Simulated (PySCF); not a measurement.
CCl2F2, triplet, at the geometry of the source list (a higher spin typed on purpose: for a closed-shell molecule this is an excited state); CASSCF(10,9)/STO-3G (PySCF).

The PySCF input:
```python
from pyscf import gto, scf, mcscf
import numpy

mol = gto.M(
    atom='''
F    -0.062600   -0.936700   -1.012300
C    -0.010500   -0.083200    0.004700
F    -0.114600   -0.798900    1.121200
Cl   -1.361600    1.054400   -0.104600
Cl    1.549300    0.764400   -0.008900
''',
    basis='sto-3g',
    charge=0,
    spin=2,
    verbose=4,
)

mf = scf.ROHF(mol)
mf.kernel()
mc = mcscf.CASSCF(mf, 9, 10)
mc.fix_spin_(ss=2.0)
mc.kernel()
occ = numpy.linalg.eigvalsh(mc.fcisolver.make_rdm1(mc.ci, mc.ncas, mc.nelecas))[::-1]
ss = mc.fcisolver.spin_square(mc.ci, mc.ncas, mc.nelecas)[0]
print('natural occupations', occ.round(4), ' <S^2>', round(ss, 4))
```

Task: Write the output that PySCF gives for this input, abridged.

Result: 
```
PySCF version 2.14.0

[INPUT] verbose = 4
[INPUT] num. atoms = 5
[INPUT] num. electrons = 58
[INPUT] charge = 0
[INPUT] spin (= nelec alpha-beta = 2S) = 2
[INPUT] symmetry False subgroup None
[INPUT] Mole.unit = angstrom
[INPUT] Symbol           X                Y                Z      unit          X                Y                Z       unit  Magmom
[...]
nuclear repulsion = 303.320553693202
number of shells = 19
number of NR pGTOs = 99
number of NR cGTOs = 33
basis = sto-3g
ecp = {}

******** <class 'pyscf.scf.rohf.ROHF'> ********
method = ROHF
initial guess = minao
damping factor = 0
level_shift factor = 0
DIIS = <class 'pyscf.scf.diis.CDIIS'>
diis_start_cycle = 1
diis_space = 8
diis_damp = 0
SCF conv_tol = 1e-09
SCF conv_tol_grad = None
SCF max_cycles = 50
direct_scf = True
direct_scf_tol = 1e-13
num. doubly occ = 28  num. singly occ = 2
Set gradient conv threshold to 3.16228e-05
init E= -1142.66839640263
[...]
cycle= 1 E= -1142.16510343823  delta_E= 0.503  |g|= 0.574  |ddm|= 2.97
[...]
cycle= 2 E= -1142.30134846765  delta_E= -0.136  |g|= 0.202  |ddm|= 1.07
[...]
cycle= 3 E= -1142.31962399101  delta_E= -0.0183  |g|= 0.0385  |ddm|= 0.256
[...]
cycle= 4 E= -1142.32185490257  delta_E= -0.00223  |g|= 0.00907  |ddm|= 0.193
[...]
cycle= 5 E= -1142.32215570014  delta_E= -0.000301  |g|= 0.0057  |ddm|= 0.0589
[...]
cycle= 6 E= -1142.32238727173  delta_E= -0.000232  |g|= 0.00634  |ddm|= 0.0522
[...]
cycle= 7 E= -1142.32217566835  delta_E= 0.000212  |g|= 0.00546  |ddm|= 0.0518
[...]
cycle= 8 E= -1142.32189032296  delta_E= 0.000285  |g|= 0.00216  |ddm|= 0.144
[...]
cycle= 9 E= -1142.32189163409  delta_E= -1.31e-06  |g|= 0.000827  |ddm|= 0.0332
[...]
cycle= 10 E= -1142.32188986519  delta_E= 1.77e-06  |g|= 0.000166  |ddm|= 0.0224
[...]
cycle= 11 E= -1142.32188992347  delta_E= -5.83e-08  |g|= 5.22e-05  |ddm|= 0.00109
[...]
cycle= 12 E= -1142.32188992958  delta_E= -6.11e-09  |g|= 2.71e-05  |ddm|= 0.000402
[...]
cycle= 13 E= -1142.32188993077  delta_E= -1.19e-09  |g|= 1.01e-05  |ddm|= 0.000215
[...]
cycle= 14 E= -1142.32188993106  delta_E= -2.89e-10  |g|= 6.27e-06  |ddm|= 0.00016
[...]
Extra cycle  E= -1142.32188993121  delta_E= -1.46e-10  |g|= 4.48e-06  |ddm|= 3.21e-05
converged SCF energy = -1142.32188993121

******** <class 'pyscf.mcscf.mc1step.CASSCF'> ********
CAS (6e+4e, 9o), ncore = 24, nvir = 0
max_cycle_macro = 50
max_cycle_micro = 4
conv_tol = 1e-07
conv_tol_grad = None
orbital rotation max_stepsize = 0.02
orbital rotation threshold for CI restart = 0.01
augmented hessian ah_max_cycle = 30
augmented hessian ah_conv_tol = 1e-12
augmented hessian ah_linear dependence = 1e-14
augmented hessian ah_level shift = 1e-08
augmented hessian ah_start_tol = 2.5
augmented hessian ah_start_cycle = 3
augmented hessian ah_grad_trust_region = 3
kf_trust_region = 3
kf_interval = 4
ci_response_space = 4
ci_grad_trust_region = 3
with_dep4 0
natorb = False
canonicalization = True
sorting_mo_energy = False
ao2mo_level = 2
internal_rotation = False
******** <class 'pyscf.fci.addons.SpinPenaltyFCISolver'> ********
max. cycles = 50
conv_tol = 1e-08
davidson only = True
linear dependence = 1e-12
level shift = 0.001
max iter space = 12
nroots = 1
pspace_size = 400
spin = None
CASCI E = -1142.34797689329  S^2 = 2.0000000
Set conv_tol_grad to 0.000316228
macro iter   1 ( 21 JK    4 micro), CASSCF E = -1142.35313400282  dE = -5.15710953e-03  S^2 = 2.0000000
               |grad[o]|=0.0293  |grad[c]|=0.0325  |ddm|=0.0169  |maxRot[o]|=0.257
macro iter   2 ( 21 JK    4 micro), CASSCF E = -1142.36243335398  dE = -9.29935116e-03  S^2 = 2.0000000
               |grad[o]|=0.016  |grad[c]|=0.0534  |ddm|=0.046  |maxRot[o]|=0.253
macro iter   3 ( 21 JK    4 micro), CASSCF E = -1142.37242075244  dE = -9.98739846e-03  S^2 = 2.0000000
               |grad[o]|=0.0171  |grad[c]|=0.0893  |ddm|=0.0551  |maxRot[o]|=0.259
macro iter   4 ( 21 JK    4 micro), CASSCF E = -1142.37845858800  dE = -6.03783556e-03  S^2 = 2.0000000
[...]
               |grad[o]|=0.00277  |grad[c]|=0.00537  |ddm|=0.00316  |maxRot[o]|=0.00773
macro iter  33 ( 25 JK    4 micro), CASSCF E = -1142.39302422107  dE = -2.05048562e-04  S^2 = 2.0000000
               |grad[o]|=0.00268  |grad[c]|=0.00159  |ddm|=0.00229  |maxRot[o]|=0.0193
macro iter  34 ( 21 JK    4 micro), CASSCF E = -1142.39302796768  dE = -3.74660294e-06  S^2 = 2.0000000
               |grad[o]|=0.00281  |grad[c]|=0.00548  |ddm|=0.00343  |maxRot[o]|=0.0069
macro iter  35 (  7 JK    2 micro), CASSCF E = -1142.39340509409  dE = -3.77126415e-04  S^2 = 2.0000000
               |grad[o]|=0.00263  |grad[c]|=0.00324  |ddm|=0.00626  |maxRot[o]|=0.0383
macro iter  36 (  6 JK    2 micro), CASSCF E = -1142.39374498941  dE = -3.39895313e-04  S^2 = 2.0000000
               |grad[o]|=0.0034  |grad[c]|=0.00432  |ddm|=0.00846  |maxRot[o]|=0.037
macro iter  37 (  6 JK    2 micro), CASSCF E = -1142.39416687676  dE = -4.21887358e-04  S^2 = 2.0000000
               |grad[o]|=0.00446  |grad[c]|=0.00627  |ddm|=0.0142  |maxRot[o]|=0.0428
macro iter  38 (  6 JK    2 micro), CASSCF E = -1142.39459781660  dE = -4.30939835e-04  S^2 = 2.0000000
               |grad[o]|=0.00539  |grad[c]|=0.00542  |ddm|=0.0155  |maxRot[o]|=0.0463
macro iter  39 (  6 JK    2 micro), CASSCF E = -1142.39500335693  dE = -4.05540329e-04  S^2 = 2.0000000
               |grad[o]|=0.0056  |grad[c]|=0.00448  |ddm|=0.0157  |maxRot[o]|=0.048
macro iter  40 ( 15 JK    4 micro), CASSCF E = -1142.39423150885  dE =  7.71848074e-04  S^2 = 2.0000000
               |grad[o]|=0.00492  |grad[c]|=0.0214  |ddm|=0.0289  |maxRot[o]|=0.107
macro iter  41 ( 21 JK    4 micro), CASSCF E = -1142.39426177480  dE = -3.02659510e-05  S^2 = 2.0000000
               |grad[o]|=0.00376  |grad[c]|=0.00561  |ddm|=0.00202  |maxRot[o]|=0.00572
macro iter  42 (  7 JK    2 micro), CASSCF E = -1142.39458556635  dE = -3.23791548e-04  S^2 = 2.0000000
               |grad[o]|=0.00247  |grad[c]|=0.00242  |ddm|=0.00615  |maxRot[o]|=0.0379
macro iter  43 (  7 JK    2 micro), CASSCF E = -1142.39497046472  dE = -3.84898367e-04  S^2 = 2.0000000
               |grad[o]|=0.00234  |grad[c]|=0.00322  |ddm|=0.0115  |maxRot[o]|=0.0515
macro iter  44 (  6 JK    2 micro), CASSCF E = -1142.39523443785  dE = -2.63973132e-04  S^2 = 2.0000000
               |grad[o]|=0.00331  |grad[c]|=0.00308  |ddm|=0.00886  |maxRot[o]|=0.0429
macro iter  45 ( 15 JK    4 micro), CASSCF E = -1142.39455580543  dE =  6.78632419e-04  S^2 = 2.0000000
               |grad[o]|=0.00304  |grad[c]|= 0.02  |ddm|=0.0208  |maxRot[o]|=0.101
macro iter  46 ( 21 JK    4 micro), CASSCF E = -1142.39459498141  dE = -3.91759768e-05  S^2 = 2.0000000
               |grad[o]|=0.00378  |grad[c]|=0.00495  |ddm|=0.00156  |maxRot[o]|=0.00756
macro iter  47 (  7 JK    2 micro), CASSCF E = -1142.39489093502  dE = -2.95953607e-04  S^2 = 2.0000000
               |grad[o]|=0.00245  |grad[c]|=0.00178  |ddm|=0.00481  |maxRot[o]|=0.0369
macro iter  48 (  7 JK    2 micro), CASSCF E = -1142.39520815971  dE = -3.17224689e-04  S^2 = 2.0000000
               |grad[o]|=0.002  |grad[c]|=0.0025  |ddm|=0.00866  |maxRot[o]|=0.0507
macro iter  49 ( 15 JK    4 micro), CASSCF E = -1142.39450923178  dE =  6.98927928e-04  S^2 = 2.0000000
               |grad[o]|=0.00237  |grad[c]|=0.0184  |ddm|=0.018  |maxRot[o]|=0.0932
macro iter  50 ( 21 JK    4 micro), CASSCF E = -1142.39454057387  dE = -3.13420974e-05  S^2 = 2.0000000
               |grad[o]|=0.00384  |grad[c]|=0.00446  |ddm|=0.00133  |maxRot[o]|=0.00678
1-step CASSCF not converged,  50 macro (821 JK 170 micro) steps
CASSCF canonicalization
Density matrix diagonal elements [1.96258989 1.97517878 1.98194615 1.8489399  1.16440029 0.88846694
 0.14838641 0.01519032 0.01490132]
CASSCF energy = -1142.39454057387
CASCI E = -1142.39454057387  E(CI) = -20.7591676019356  S^2 = 2.0000000
natural occupations [1.9872 1.9822 1.9735 1.8791 1.1176 0.8998 0.1312 0.0267 0.0026]  <S^2> 2.0
```

The run did not converge; its last values are not results.
